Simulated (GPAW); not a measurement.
## Fe2 on Cu4 001: which magnetic order is lowest

Does Fe2 on Cu4 001 prefer parallel or opposed moments, or none?

Program: GPAW 26.7.0. Level of theory: PBE; plane waves with GPAW's PAW setups, scalar-relativistic. Results are calculated unless marked as measured.

## 1. The structure

The cell holds 6 atoms: 4 Cu and 2 Fe. Its edges and angles: a = 2.556 Å, b = 2.556 Å, c = 21.029 Å, α = 90.0°, β = 90.0°, γ = 90.0°. ideal sites on the substrate's mesh, layer spacings from atomic volumes, unrelaxed, 12 A of vacuum. Vacuum lies along c.

Coordinates:

```cif
data_structure
_symmetry_space_group_name_H-M 'P 1'
_symmetry_Int_Tables_number 1
_cell_length_a 2.5562
_cell_length_b 2.5562
_cell_length_c 21.0295
_cell_angle_alpha 90.000
_cell_angle_beta 90.000
_cell_angle_gamma 90.000
_cell_volume 137.41
loop_
_atom_site_label
_atom_site_type_symbol
_atom_site_fract_x
_atom_site_fract_y
_atom_site_fract_z
_atom_site_occupancy
Cu1 Cu 0.00000 0.00000 0.28531 1
Cu2 Cu 0.50000 0.50000 0.37119 1
Cu3 Cu 0.00000 0.00000 0.45706 1
Cu4 Cu 0.50000 0.50000 0.54294 1
Fe5 Fe 0.00000 0.00000 0.62881 1
Fe6 Fe 0.50000 0.50000 0.71469 1
```

## 2. Start 1: ferro ++

Parallel moments need no larger cell; this start tests for a ferromagnetic state only.

Input file order1.py:

```python
import json
import numpy as np
from ase import Atoms
from ase.parallel import paropen, parprint
from gpaw import GPAW

atoms = Atoms(['Cu', 'Cu', 'Cu', 'Cu', 'Fe', 'Fe'],
    cell=[[2.556191, 0.0, 0.0],
         [0.0, 2.556191, 0.0],
         [0.0, 0.0, 21.0295]],
    scaled_positions=[[0.0, 0.0, 0.285313],
         [0.5, 0.5, 0.371188],
         [0.0, 0.0, 0.457063],
         [0.5, 0.5, 0.542937],
         [0.0, 0.0, 0.628812],
         [0.5, 0.5, 0.714687]],
    pbc=True,
    magmoms=[0.0, 0.0, 0.0, 0.0, 2.6, 2.6])
atoms.calc = GPAW(mode={'name': 'pw', 'ecut': 450},
    xc='PBE',
    kpts={'size': (18, 18, 1), 'gamma': True},
    occupations={'name': 'fermi-dirac', 'width': 0.05},
    convergence={'density': 1e-05, 'energy': 1e-05},
    maxiter=250,
    mixer={'name': 'pulay', 'beta': 0.03, 'nmaxold': 8, 'weight': 100},
    symmetry={'tolerance': 1e-4},
    txt='order1.txt')
e = atoms.get_potential_energy(force_consistent=True)
res = {'free_energy': e, 'energy_sigma0': atoms.get_potential_energy(), 'fermi_energy': atoms.calc.get_fermi_level()}
res['moments'] = atoms.get_magnetic_moments().tolist()
res['total'] = atoms.get_magnetic_moment()
parprint('site moments (muB):', np.round(res['moments'], 3))
parprint(f"total moment: {res['total']:.3f} muB")
parprint(f'free energy: {e:.6f} eV')
atoms.calc.write('order1.gpw')
with paropen('results.json', 'w') as f:
    json.dump(res, f)
```

Launch:

```
$ OMP_NUM_THREADS=1 mpirun -n 4 gpaw python order1.py > order1.log
```

Numbers of over 12 decimals in the logs are rounded to 6 here.

The log of the run:

```text
site moments (muB): [0.008 0.009 0.003 0.079 2.605 2.8  ]
total moment: 5.635 muB
free energy: -30.638341 eV

--- order1.txt ---
Input parameters:
  mode=PW(ecut=450),
  convergence={'density': 1e-05, 'energy': 1e-05},
  kpts=MonkhorstPack(size=(18, 18, 1), gamma=True),
  maxiter=250,
  mixer=Pulay(name='pulay', nmaxold=8, beta=0.03, weight=100, sigma=0.015, g_ss=None),
  occupations=Occupations(name='fermi-dirac', width=0.05),
  symmetry=Symmetry(tolerance=0.0001),
  xc=XC(name='PBE')

Diagonalizing LCAO Hamiltonian
Converting LCAO to pw mode
   .-----.
  /|     |
 * |     |
 | |     |
 | |     |
 | |     |
 | |     |
 | |     |
 | | Fe  |
 | |     |
 | |     |
 | |     |
 Fe|     |
 | | Cu  |
 | |     |
 | |     |
 Cu|     |
 | | Cu  |
 | |     |
 | |     |
 | |     |
 Cu|     |
 | |     |
 | |     |
 | |     |
 | |     |
 | .-----.
 |/     /
 *-----*

Atoms  # Å, Bohr magnetons
|   | symbol |        x |        y |         z |    initial magnetic moments |
|---|--------|----------|----------|-----------|-----------------------------|
| 0 |     Cu | 0.000000 | 0.000000 |  5.999990 | ( 0.0000,  0.0000,  0.0000) |
| 1 |     Cu | 1.278096 | 1.278096 |  7.805898 | ( 0.0000,  0.0000,  0.0000) |
| 2 |     Cu | 0.000000 | 0.000000 |  9.611806 | ( 0.0000,  0.0000,  0.0000) |
| 3 |     Cu | 1.278096 | 1.278096 | 11.417694 | ( 0.0000,  0.0000,  0.0000) |
| 4 |     Fe | 0.000000 | 0.000000 | 13.223602 | ( 0.0000,  0.0000,  2.6000) |
| 5 |     Fe | 1.278096 | 1.278096 | 15.029510 | ( 0.0000,  0.0000,  2.6000) |

Unit cell  # Å
| periodic |        x |        y |         z |   lengths |    angles |
|----------|----------|----------|-----------|-----------|-----------|
|      yes | 2.556191 | 0.000000 |  0.000000 |  2.556191 | 90.000000 |
|      yes | 0.000000 | 2.556191 |  0.000000 |  2.556191 | 90.000000 |
|      yes | 0.000000 | 0.000000 | 21.029500 | 21.029500 | 90.000000 |

Number of symmetries: 8

BZ-sampling:
  Number of BZ points: 324
  Number of IBZ points: 55

  Monkhorst-Pack size: [18, 18, 1]
  Monkhorst-Pack shift: [0.027778, 0.027778, 0.0]

K-points  # in reciprocal-cell coordinates
|     |                                coordinates |     weight |
|-----|--------------------------------------------|------------|
|   0 | ( -0.00000000,  -0.00000000,   0.00000000) | 0.00308642 |
|   1 | (  0.05555556,  -0.00000000,   0.00000000) | 0.01234568 |
|   2 | (  0.05555556,   0.05555556,   0.00000000) | 0.01234568 |
|   3 | (  0.11111111,  -0.00000000,   0.00000000) | 0.01234568 |
|   4 | (  0.11111111,   0.05555556,   0.00000000) | 0.02469136 |
|   5 | (  0.11111111,   0.11111111,   0.00000000) | 0.01234568 |
|   6 | (  0.16666667,  -0.00000000,   0.00000000) | 0.01234568 |
|   7 | (  0.16666667,   0.05555556,   0.00000000) | 0.02469136 |
|   8 | (  0.16666667,   0.11111111,   0.00000000) | 0.02469136 |
|   9 | (  0.16666667,   0.16666667,   0.00000000) | 0.01234568 |
| ... |                                            |            |
|  54 | (  0.50000000,   0.50000000,   0.00000000) | 0.00308642 |

Plane wave coefficients: 3024
Cutoff: 450.000000 eV

Spin-components: 2 (collinear spins)
Bands:           44
Projectors:      36
Spin-degeneracy: 1
Datatype:        complex128

Parallelization:
  kpt:    4
  domain: 1
  band:   1

Density:
  Valence electrons: 60.0
  Components: 2
  Grid points: [ 14  14 105]
  Charge: 0.0  # |e|

Potential:
  Grid points: [ 14  14 105]

species:
  Cu:
    name:    Copper
    Z:       29.0
    valence: 11
    core:    18
    charge:  0.0  # [|e|]
    compensation charges:
      type: gauss
      rc: 0.33  # [Å]
      lmax: 2
    cutoffs:
      filter: 2.06  # [Å]
      core: 2.43  # [Å]
    projectors
    | kind |    occ | energy [eV] | rcut [Å] |
    |------|--------|-------------|----------|
    |   4s |  1.000 |      -4.609 |    1.164 |
    |   4p |  0.000 |      -0.698 |    1.164 |
    |   3d | 10.000 |      -5.039 |    1.058 |
    |    s |        |      22.603 |    1.164 |
    |    p |        |      26.513 |    1.164 |
    |    d |        |      22.172 |    1.058 |

    Using partial waves for Cu as LCAO basis

  Fe:
    name:    Iron
    Z:       26.0
    valence: 8
    core:    18
    charge:  0.0  # [|e|]
    compensation charges:
      type: gauss
      rc: 0.33  # [Å]
      lmax: 2
    cutoffs:
      filter: 2.06  # [Å]
      core: 2.67  # [Å]
    projectors
    | kind |    occ | energy [eV] | rcut [Å] |
    |------|--------|-------------|----------|
    |   4s |  2.000 |      -5.291 |    1.164 |
    |   4p |  0.000 |      -1.326 |    1.058 |
    |   3d |  6.000 |      -7.505 |    1.058 |
    |    s |        |      21.920 |    1.164 |
    |    p |        |      25.885 |    1.058 |
    |    d |        |      19.706 |    1.058 |

    Using partial waves for Fe as LCAO basis

Reference energy: -249324.716564  # eV

eigensolver:
  PPCG
  Converge bands: occupied
  niter=2

density mixing:
  Pulay-Mixer
  Linear mixing parameters: 0.03
  Old densities: 8
  Fourier metric: weight=100, sigma=0.015

occupation numbers:
  Fermi-Dirac:
    width: 0.0500  # eV

poisson solver:
  ecut: 3600.000000  # eV

xc functional:
  name: PBE with 2 nearest neighbor stencil

convergence criteria:
- Maximum integral of absolute [dens]ity change: 1e-05 electrons / valence electron
- Maximum [total energy] change in last 3 cyles: 1e-05 eV / valence electron
- Maximum integral of absolute [eigenst]ate change: 4e-08 eV^2 / valence electron
maximum number of iterations: 250

SCF iterations
|iter     |      energy | eigst |  dens |  magmom |
|---------|-------------|-------|-------|---------|
|iter:   1|       0s |  -51.723070 | +0.28 |       |  +5.2078|
|iter:   2|       5s | -104.553634 | +0.38 | -0.42 |  +5.0631|
|iter:   3|       9s |  -35.316841 | -0.18 | -0.39 |  +5.0330|
|iter:   4|      14s |  -32.267739 | -1.33 | -0.89 |  +5.0684|
|iter:   5|      19s |  -31.519462 | -1.80 | -1.03 |  +5.1040|
|iter:   6|      24s |  -31.046532 | -2.28 | -1.13 |  +5.1106|
|iter:   7|      28s |  -30.690666 | -1.55 | -1.21 |  +5.1297|
|iter:   8|      33s |  -30.615098 | -2.59 | -1.41 |  +5.1444|
|iter:   9|      38s |  -30.568473 | -3.56 | -1.48 |  +5.1509|
|iter:  10|      43s |  -30.540539 | -3.11 | -1.52 |  +5.1906|
[... 26 iterations left out ...]
|iter:  37|     166s |  -30.622436c| -7.91c| -4.20 |  +5.6354|
|iter:  38|     169s |  -30.622434c| -7.48c| -4.27 |  +5.6352|
|iter:  39|     172s |  -30.622434c| -7.81c| -4.38 |  +5.6351|
|iter:  40|     174s |  -30.622435c| -7.83c| -4.43 |  +5.6352|
|iter:  41|     176s |  -30.622435c| -8.24c| -4.52 |  +5.6353|
|iter:  42|     178s |  -30.622436c| -7.93c| -4.57 |  +5.6353|
|iter:  43|     180s |  -30.622436c| -8.39c| -4.75 |  +5.6353|
|iter:  44|     183s |  -30.622435c| -8.44c| -4.82 |  +5.6352|
|iter:  45|     185s |  -30.622435c| -8.73c| -4.93 |  +5.6352|
|iter:  46|     187s |  -30.622435c| -8.73c| -5.04c|  +5.6353|

Converged in 46 steps
Energy contributions relative to reference atoms: (reference = -249324.716564)

Energy contributions:
  Kinetic:         -32.240855
  Coulomb:          24.226803
  Zero:              0.800411
  External:          0.000000
  Xc:              -23.392890
  Entropy:          -0.031810
  Spinorbit:         0.000000
  ----------------------------
  Free energy:     -30.638341
  Extrapolated:    -30.622435

dipole moment: (-17.350212, -17.350212, 0.003384)  # |e|*Ang

Total magnetic moment: (0.000000, 0.000000, 5.635276)

Local magnetic moments
|        x |        y |        z |
|----------|----------|----------|
| 0.000000 | 0.000000 | 0.007539 |  # Cu   0
| 0.000000 | 0.000000 | 0.009040 |  # Cu   1
| 0.000000 | 0.000000 | 0.003496 |  # Cu   2
| 0.000000 | 0.000000 | 0.078939 |  # Cu   3
| 0.000000 | 0.000000 | 2.605071 |  # Fe   4
| 0.000000 | 0.000000 | 2.799583 |  # Fe   5

Fermi level: 2.426
Eigenvalues  # (at kpt = [-0.000, -0.000, 0.000])
| band index |      eig [eV] | occ [0-1] |      eig [eV] | occ [0-1] |
|------------|---------------|-----------|---------------|-----------|
|          0 |        -6.641 |     1.000 |        -6.608 |     1.000 |
|        ... |               |           |               |           |
|         24 |         0.466 |     1.000 |         0.889 |     1.000 |
|         25 |         0.466 |     1.000 |         0.955 |     1.000 |
|         26 |         0.609 |     1.000 |         1.537 |     1.000 |
|         27 |         0.880 |     1.000 |         1.876 |     1.000 |
|         28 |         0.880 |     1.000 |         2.577 |     0.047 |
|         29 |         0.949 |     1.000 |         2.877 |     0.000 |
|         30 |         1.003 |     1.000 |         2.877 |     0.000 |
|         31 |         1.011 |     1.000 |         3.245 |     0.000 |
|         32 |         1.379 |     1.000 |         3.822 |     0.000 |
|         33 |         1.379 |     1.000 |         4.179 |     0.000 |
|         34 |         1.403 |     1.000 |         4.223 |     0.000 |
|         35 |         2.522 |     0.128 |         4.223 |     0.000 |
|         36 |         3.622 |     0.000 |         4.691 |     0.000 |
|         37 |         6.572 |     0.000 |         6.616 |     0.000 |
|         38 |         7.188 |     0.000 |         7.312 |     0.000 |
|        ... |               |           |               |           |
|         43 |        15.993 |     0.000 |        16.064 |     0.000 |

No gap
No difference between direct/indirect transitions
```

The job ended after 3.3 min (4 MPI ranks of Arm Neoverse V2, shared host; peak memory 1.1 GiB; 13 min of CPU time).

Spin moment in the augmentation sphere by atom:

```csv
atom,spin moment in the augmentation sphere (μB)
Cu1,0.01
Cu2,0.01
Cu3,0.00
Cu4,0.08
Fe5,2.61
Fe6,2.80
```

Read from the output:

| Quantity | Value |
| --- | --- |
| magnetization | 5.635 μB |
| final state | ferromagnetic |

After 46 cycles the largest moment stands at 2.80 μB.

(Part 1 of 2 ends here.)

[Logs and program files are shortened in this print: banners, set-up blocks, solver, clock and traceback lines can be left out without a mark of their own.]

[Logs are printed without paths, hosts, clocks, repeated set-up lines and the standing remarks that a program may print on its own settings, such as how far it seeks lower states.]

[Hosts, paths, dates, database ids (printed as entryN), source tags and the programs' standing remarks are cut or masked in the printed files.]

[Where a cell is said to come from a database of computed structures, the database is the Materials Project.]
